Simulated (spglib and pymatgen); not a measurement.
Total pair distribution g(r) of the ideal crystal, all pairs weighted alike, broadened by a Gaussian of σ = 0.08 Å:

```tsv
r (Å)	g(r)
1.4	0.00
1.5	0.01
1.6	0.28
1.7	1.73
1.8	3.33
1.9	2.04
2.0	0.33
2.1	0.01
2.2	0.00
2.3	0.04
2.4	0.63
2.5	2.82
2.6	3.26
2.7	0.91
2.8	0.06
2.9	0.05
3.0	0.62
3.1	1.87
3.2	1.45
3.3	0.46
3.4	0.65
3.5	1.32
3.6	1.46
3.7	1.31
3.8	0.99
3.9	1.26
4.0	1.47
4.1	1.23
4.2	0.72
4.3	0.46
4.4	0.64
4.5	0.91
4.6	0.66
4.7	0.39
4.8	0.50
4.9	0.78
5.0	1.01
5.1	2.12
5.2	2.17
5.3	1.16
5.4	0.59
5.5	0.95
5.6	0.84
5.7	0.58
5.8	0.60
5.9	0.60
6.0	1.04
```

Task: Pick the candidate that matches the pair distribution.
A. Cs3ScF6, P4/mnc (No. 128), a = b = 6.6902 Å, c = 9.8089 Å, α = β = γ = 90.00°
B. CsAlBr4, Pnma (No. 62), a = 12.2504 Å, b = 7.5738 Å, c = 10.0045 Å, α = β = γ = 90.00°
C. BaAlF5, P2₁2₁2₁ (No. 19), a = 4.8748 Å, b = 5.6262 Å, c = 13.7283 Å, α = β = γ = 90.00°
D. CsAlF4, P-62m (No. 189), a = b = 9.4362 Å, c = 3.7067 Å, α = β = 90.00°, γ = 120.00°

Result: D, CsAlF4, P-62m (No. 189), a = b = 9.4362 Å, c = 3.7067 Å, α = β = 90.00°, γ = 120.00°

Other candidates: BaAlF5, DFT-relaxed, Materials Project mp-4376; Cs3ScF6, DFT-relaxed, Materials Project mp-1214751; CsAlBr4, DFT-relaxed, Materials Project mp-29103.

Structure: Materials Project mp-554899, relaxed with DFT. By spglib and pymatgen, symprec 0.01 Å.
